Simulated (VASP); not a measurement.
# TlRu with vdW-DF-cx: from relaxation to properties, part 3 of 5

What structure does TlRu take at this level, and what are its properties? The cell is invented: other elements were put on sites of a known structure type. It may not be a known or stable phase.

VASP 6.6.1; vdW-DF-cx; plane waves and PAW (Tl_d, Ru_pv); invented cell.

Still holding for the runs below: This run has no spin polarisation. Its electron count is odd, so without a moment it is a metal by construction.

So far. Step 3 (Second relaxation): It ends with forces that vanish by symmetry and a pressure of 0.00 GPa. Step 4 (Density, ELF and potential (vdW-DF-cx)): In this run the pressure is -0.03 GPa, small enough to go on. The relaxed cell has a = 3.076, c = 4.329 Å (conventional setting).

### Step 5. Bands along the symmetry lines (vdW-DF-cx)

The mesh alone shows little of the dispersion and can miss band extrema, so KPOINTS_OPT adds a path through the symmetry points after the self-consistent cycle.

Contents of INCAR:

```
SYSTEM = TlRu
PREC = Accurate
ENCUT = 400
EDIFF = 1E-06
NELM = 100
ISMEAR = 1
SIGMA = 0.2
LREAL = .FALSE.
ALGO = Normal
GGA = CX
AGGAC = 0
LUSE_VDW = .TRUE.
LASPH = .TRUE.
LORBIT = 11
LWAVE = .FALSE.
LCHARG = .FALSE.
```

Contents of POSCAR:

```
TlRu
1.0
    3.0760099703      0.0000000000      0.0000000000
   -1.5380049852      2.6639027780      0.0000000000
    0.0000000000      0.0000000000      4.3294129684
Tl Ru
1 1
Direct
    0.0000000000      0.0000000000      0.5000000000
    0.6666666700      0.3333333300      0.0000000000
```

Contents of KPOINTS:

```
Automatic mesh
0
Gamma
8 8 5
0 0 0
```

Contents of KPOINTS_OPT:

```
Line mode
16
Line-mode
Reciprocal
  0.00000000   0.00000000   0.00000000 GAMMA
  0.50000000   0.00000000   0.00000000 M

  0.50000000   0.00000000   0.00000000 M
  0.33333333   0.33333333   0.00000000 K

  0.33333333   0.33333333   0.00000000 K
  0.00000000   0.00000000   0.00000000 GAMMA

  0.00000000   0.00000000   0.00000000 GAMMA
  0.00000000   0.00000000   0.50000000 A

  0.00000000   0.00000000   0.50000000 A
  0.50000000   0.00000000   0.50000000 L

  0.50000000   0.00000000   0.50000000 L
  0.33333333   0.33333333   0.50000000 H

  0.33333333   0.33333333   0.50000000 H
  0.00000000   0.00000000   0.50000000 A

  0.50000000   0.00000000   0.50000000 L
  0.50000000   0.00000000   0.00000000 M

  0.33333333   0.33333333   0.00000000 K
  0.33333333   0.33333333   0.50000000 H
```

Potentials, in the order of the species: Tl_d and Ru_pv (PBE family, release 64).

Run with:

```sh
$ mpirun -np 1 vasp_std
```

What it wrote:

```text
[... set-up lines as in an earlier step ...]
 entering main loop
       N       E                     dE             d eps       ncg     rms          rms(c)
[... 12 cycles as in an earlier step ...]
   1 F= -.45199712E+01 E0= -.45216395E+01  d E =0.500479E-02
 Start KPOINTS_OPT (optional k-point list driver)
k-point batch [1-30\144]
       N       E                     dE             ncg
DAV:   1     0.166415592522E+04   -0.19144E+05     1020
DAV:   2    -0.370452849372E+04   -0.53687E+04     1071
DAV:   3    -0.379487882718E+04   -0.90350E+02     1121
DAV:   4    -0.379564392190E+04   -0.76509E+00     1259
DAV:   5    -0.379565477165E+04   -0.10850E-01     1194
DAV:   6    -0.379565505173E+04   -0.28009E-03     1467
DAV:   7    -0.379565505288E+04   -0.11468E-05      951
DAV:   8    -0.379565505291E+04   -0.28342E-07      746
[...]
k-point batch [121-144\144]
       N       E                     dE             ncg
DAV:   1     0.749658885718E+04   -0.22575E+05      824
DAV:   2     0.322880891503E+04   -0.42678E+04      870
DAV:   3     0.314801340750E+04   -0.80796E+02      927
DAV:   4     0.314737004480E+04   -0.64336E+00      995
DAV:   5     0.314736092329E+04   -0.91215E-02      916
DAV:   6     0.314736053630E+04   -0.38699E-03     1139
DAV:   7     0.314736053419E+04   -0.21174E-05      710
DAV:   8     0.314736053407E+04   -0.11925E-06      558
```

The job ended after 53 s (1 MPI rank of Intel Xeon Platinum 8488C (Sapphire Rapids), shared host; peak memory 0.26 GiB).

From OUTCAR (step 5):

```text
   NELECT =      27.0000    total number of electrons

 E-fermi :  10.2387

Total vdW correction in eV:      3.9624203

Total vdW correction in eV:      3.9624343

[... 20 parts as in an earlier step ...]

[... 2 further parts left out ...]
```

Spin-orbit coupling is off here; with elements this heavy it splits and shifts levels by tenths of an eV or more.

Electronic bands along the path, in eV, zero at the Fermi level; # counts the bands kept:

| point | #2 | #3 | #4 | #5 | #6 | #7 |
| --- | --- | --- | --- | --- | --- | --- |
| Γ | -2.99 | -1.47 | -1.47 | -0.71 | -0.09 | -0.09 |
| 0.53 of the way | -2.49 | -2.43 | -1.63 | -0.37 | -0.15 | 3.61 |
| M | -4.13 | -2.89 | -2.40 | -0.19 | 0.86 | 2.20 |
| 0.47 of the way | -3.69 | -2.71 | -2.15 | -0.56 | 0.57 | 1.98 |
| K | -2.60 | -2.44 | -2.24 | -1.01 | 0.28 | 1.10 |
| 0.47 of the way | -2.49 | -2.29 | -1.83 | -0.33 | 0.00 | 4.07 |
| Γ | -2.99 | -1.47 | -1.47 | -0.71 | -0.09 | -0.09 |
| 0.53 of the way | -4.30 | -1.78 | -1.36 | -1.36 | -0.11 | -0.11 |
| A | -5.73 | -2.02 | -1.24 | -1.24 | -0.15 | -0.15 |
| 0.47 of the way | -4.23 | -1.88 | -1.18 | -0.62 | -0.55 | -0.41 |
| L | -3.45 | -2.85 | -1.08 | -0.79 | 0.70 | 0.88 |
| 0.53 of the way | -2.97 | -2.94 | -1.12 | -0.55 | -0.31 | 2.32 |
| H | -3.16 | -2.45 | -1.57 | -0.38 | 0.25 | 2.43 |
| 0.53 of the way | -3.80 | -1.97 | -1.16 | -0.91 | -0.53 | 0.02 |
| A | -5.73 | -2.02 | -1.24 | -1.24 | -0.15 | -0.15 |
| jump to L | -3.45 | -2.85 | -1.08 | -0.79 | 0.70 | 0.88 |
| 0.47 of the way | -4.28 | -2.71 | -1.24 | -0.72 | 0.87 | 0.95 |
| M | -4.13 | -2.89 | -2.40 | -0.19 | 0.86 | 2.20 |
| jump to K | -2.60 | -2.44 | -2.24 | -1.01 | 0.28 | 1.10 |
| 0.53 of the way | -2.76 | -2.42 | -1.81 | -1.45 | 1.19 | 1.75 |
| H | -3.16 | -2.45 | -1.57 | -0.38 | 0.25 | 2.43 |

Of the projections kept (Tl, Ru), the largest for each band there; the rest of the weight can lie on other orbitals:

| point | #2 | #3 | #4 | #5 | #6 | #7 |
| --- | --- | --- | --- | --- | --- | --- |
| Γ | Ru 0.92 | Ru 0.99 | Ru 0.99 | Tl 0.70 | Ru 0.99 | Ru 0.99 |
| M | Tl 0.74 | Ru 0.83 | Ru 0.89 | Ru 0.95 | Ru 1.00 | Ru 0.88 |
| K | Ru 0.61 | Ru 0.85 | Ru 0.77 | Ru 0.90 | Ru 0.79 | Ru 0.57 |
| Γ | Ru 0.92 | Ru 0.99 | Ru 0.99 | Tl 0.70 | Ru 0.99 | Ru 0.99 |
| A | Ru 0.67 | Ru 0.94 | Ru 0.98 | Ru 0.98 | Ru 0.97 | Ru 0.97 |
| L | Ru 0.92 | Tl 0.86 | Ru 0.93 | Ru 0.88 | Ru 0.74 | Ru 1.00 |

The electronic bands as a text plot (rows in eV, shown from -8.0 to 4.1 only):

```
    3.8 |    *           *
    3.3 |               *
    2.8 |   * *           *                     *
    2.3 |      ***     *                    ****                *
    1.8 |  *      **       *               *               * ***
    1.3 |           ***                          *        * *  *
    0.8 | *    ****         *            **       *     ****  * *
    0.3 |*    *    ******    *         ***    **        *   **
   -0.2 |*********      ************* * *  ******  *****   *
   -0.7 |*  *     **  **  *  **     *********    *****  ***     *
   -1.2 |***        **     *** ************ **     *******  ****
   -1.7 |******       **** **** **  *****     ***** ***   *    **
   -2.2 |   *  *******  ***       **     *        **   *   ******
   -2.7 |*** ************* ***            ********      ***** **
   -3.2 |      *   *          *         ********  *             *
   -3.7 |         *            *      **           *    *
   -4.2 |       **              *                        ****
   -4.7 |          ***               *              *        ***
   -5.2 |       ***   *          *  *      *****     *  ****    *
   -5.7 |                         **      *     *     **
   -6.2 |      *       *                 *
   -6.7 |                                        *
   -7.2 |                              **         *
   -7.7 |     *         *
         Γ      M    K       Γ    A       L   H       A|L  M|K  H
```

There is no gap at this level.

### Step 6. Density of states (vdW-DF-cx)

Here the states are counted by energy and projected on the atoms. The mesh is finer than in the run before.

Changes to INCAR since step 5:

```diff
@@ -5,3 +5,3 @@
 NELM = 100
-ISMEAR = 1
+ISMEAR = -5
 SIGMA = 0.2
@@ -16 +16,2 @@
 LCHARG = .FALSE.
+NEDOS = 2001
```

POSCAR is that of step 5.

Contents of KPOINTS:

```
Automatic mesh
0
Gamma
12 12 8
0 0 0
```

Run with:

```sh
$ mpirun -np 1 vasp_std
```

What it wrote:

```text
[... set-up lines as in an earlier step ...]
 entering main loop
       N       E                     dE             d eps       ncg     rms          rms(c)
DAV:   1     0.177766966625E+03    0.17777E+03   -0.14377E+04  3262   0.133E+03
DAV:   2    -0.195640218932E+01   -0.17972E+03   -0.17771E+03  3381   0.371E+02
DAV:   3    -0.502195765694E+01   -0.30656E+01   -0.30511E+01  3828   0.501E+01
DAV:   4    -0.504158097518E+01   -0.19623E-01   -0.19659E-01  3699   0.389E+00
DAV:   5    -0.504187678112E+01   -0.29581E-03   -0.29640E-03  3764   0.468E-01    0.128E+01
DAV:   6    -0.462887322089E+01    0.41300E+00   -0.17329E+00  3318   0.109E+01    0.608E+00
DAV:   7    -0.456224408849E+01    0.66629E-01   -0.70508E-01  3338   0.550E+00    0.446E+00
DAV:   8    -0.453582818100E+01    0.26416E-01   -0.18818E-01  3365   0.314E+00    0.973E-01
DAV:   9    -0.453358489495E+01    0.22433E-02   -0.11665E-02  3552   0.109E+00    0.916E-02
DAV:  10    -0.453351850070E+01    0.66394E-04   -0.21333E-04  3607   0.122E-01    0.446E-02
DAV:  11    -0.453350493347E+01    0.13567E-04   -0.24001E-05  3832   0.449E-02    0.723E-03
DAV:  12    -0.453350824543E+01   -0.33120E-05   -0.12459E-06  2315   0.863E-03    0.267E-03
DAV:  13    -0.453350800401E+01    0.24142E-06   -0.12755E-07  1727   0.348E-03
   1 F= -.45335080E+01 E0= -.45335080E+01  d E =0.000000E+00
 -----------------------------------------------------------------------------
|                                                                             |
|           W    W    AA    RRRRR   N    N  II  N    N   GGGG   !!!           |
|           W    W   A  A   R    R  NN   N  II  NN   N  G    G  !!!           |
|           W    W  A    A  R    R  N N  N  II  N N  N  G       !!!           |
|           W WW W  AAAAAA  RRRRR   N  N N  II  N  N N  G  GGG   !            |
|           WW  WW  A    A  R   R   N   NN  II  N   NN  G    G                |
|           W    W  A    A  R    R  N    N  II  N    N   GGGG   !!!           |
|                                                                             |
|     Tetrahedron method does not include variations of the Fermi             |
|     occupations, so forces and stress will be inaccurate. We suggest        |
|     using a different smearing scheme ISMEAR = 1 or 2 for metals in         |
|     relaxations.                                                            |
|                                                                             |
 -----------------------------------------------------------------------------
```

Elapsed: 48 s, on 1 MPI rank; peak memory 0.28 GiB.

OUTCAR, selected parts (step 6):

```text
   k-points           NKPTS =     95   k-points in BZ     NKDIM =     95   number of bands    NBANDS=     17

   NELECT =      27.0000    total number of electrons

 E-fermi :  10.2701

 k-point     1 :       0.0000    0.0000    0.0000
  band No.  band energies     occupation
    ...
     10       7.2578      2.00000
     11       8.7708      2.00000
     12       8.7708      2.00000
     13       9.5265      2.00000
     14      10.1515      2.00000
     15      10.1515      0.44334
     16      15.1090      0.00000
     17      22.4762      0.00000

Total vdW correction in eV:      3.9626847

  Total        0.0538608      0.0538608     -0.1856057     -0.0000000     -0.0000000      0.0000000
  in kB        2.4324734      2.4324734     -8.3823691     -0.0000000     -0.0000000      0.0000000
  external PRESSURE =      -1.1724741 kB  Pullay stress =       0.0000000 kB

 POSITION                                       TOTAL-FORCE (eV/Angst)
 -----------------------------------------------------------------------------------
      0.00000      0.00000      2.16471         0.000000     -0.000000      0.000000
      1.53801      0.88797      0.00000        -0.000000      0.000000      0.000000
 -----------------------------------------------------------------------------------
    total drift:                               -0.000016      0.000009     -0.000000

  FREE ENERGIE OF THE ION-ELECTRON SYSTEM (eV)
  ---------------------------------------------------
  free  energy   TOTEN  =        -4.5335080040 eV

  energy  without entropy=       -4.5335080040  energy(sigma->0) =       -4.53350800

Total vdW correction in eV:      3.9626862

[... 6 parts as in an earlier step ...]

[... 10 further parts left out ...]
```

With tetrahedra the forces and stress of a metal are not exact derivatives of the energy.

This step gave:

- SCF cycles: 13
- irreducible k-points: 95
- free energy (TOTEN): -4.534 eV
- Fermi energy: 10.27 eV
- pressure: -0.1172 GPa
- DOS at the Fermi level: 1.510 states/eV/cell

The density of states has structure finer than the step of the table below, so its rows give means over 0.5 eV, whole bins alone (the curve runs from -12.0 to 4.24 eV). Peaks (eV: height): total -11.83: 13.8, -11.56: 13.3, -11.35: 17.5, -11.20: 11.2, -1.62: 4.40, -0.19: 4.27; Ru d -2.52: 1.99, -1.86: 2.67, -1.62: 2.91, -0.85: 2.52, -0.19: 3.68, 0.50: 1.67; Tl d -11.83: 12.9, -11.56: 12.5, -11.35: 16.6, -11.20: 10.7.

States under -12.0 eV and over 4.2 eV are left out. Table of density of states by energy, zero at the Fermi level; means over each step; values in states/eV/cell:

| energy (eV) | total | Ru d | Tl d |
| --- | --- | --- | --- |
| -11.5 | 8.67 | 0.0607 | 8.19 |
| -11.0 | 4.17 | 0.0223 | 3.98 |
| -10.5 | 0.109 | 5.2e-4 | 0.0232 |
| -10.0 | 0.205 | 0.00186 | 0.0204 |
| -9.5 | 0.324 | 0.00443 | 0.0287 |
| -9.0 | 0.350 | 0.00849 | 0.0230 |
| -8.5 | 0.326 | 0.0120 | 0.0171 |
| -8.0 | 0.319 | 0.0159 | 0.0165 |
| -7.5 | 0.325 | 0.0206 | 0.0177 |
| -7.0 | 0.339 | 0.0286 | 0.0202 |
| -6.5 | 0.364 | 0.0389 | 0.0237 |
| -6.0 | 0.456 | 0.0645 | 0.0320 |
| -5.5 | 0.638 | 0.107 | 0.0451 |
| -5.0 | 0.360 | 0.0534 | 0.0183 |
| -4.5 | 0.148 | 0.0172 | 0.00327 |
| -4.0 | 0.446 | 0.119 | 0.00961 |
| -3.5 | 1.34 | 0.561 | 0.0268 |
| -3.0 | 1.76 | 0.886 | 0.0387 |
| -2.5 | 2.41 | 1.43 | 0.0497 |
| -2.0 | 2.53 | 1.68 | 0.0561 |
| -1.5 | 3.04 | 2.03 | 0.0774 |
| -1.0 | 2.46 | 1.82 | 0.0666 |
| -0.5 | 2.40 | 1.98 | 0.0670 |
| 0.0 | 2.15 | 1.74 | 0.0564 |
| 0.5 | 1.91 | 1.49 | 0.0358 |
| 1.0 | 0.879 | 0.623 | 0.0192 |
| 1.5 | 0.836 | 0.467 | 0.0232 |
| 2.0 | 0.960 | 0.508 | 0.0212 |
| 2.5 | 0.515 | 0.224 | 0.0142 |
| 3.0 | 0.608 | 0.225 | 0.0195 |
| 3.5 | 0.917 | 0.304 | 0.0339 |

The finer mesh and the other smearing move the Fermi level by +0.03 eV from the 8×8×5 run, a small shift, which tests the Fermi level alone. Of the states within 0.3 eV of the Fermi level, the largest shares in the PAW spheres are Ru d 81 %. The rest lies in smaller channels or between the spheres.

[end of part 3 of 5]

[Lines on the potential files, build, host, timing and source positions are cut from VASP's logs without a mark.]

[Logs are printed without paths, hosts, clocks, repeated set-up lines and the standing remarks that a program may print on its own settings, such as how far it seeks lower states.]

[Hosts, paths, dates, database ids (printed as entryN), source tags and the programs' standing remarks are cut or masked in the printed files.]

[A measured line is paired with the nearest computed mode of its activity, which favours agreement.]

[In band tables of VASP the shares of atoms and orbitals are scaled to a sum of 1 inside the atoms' spheres.]
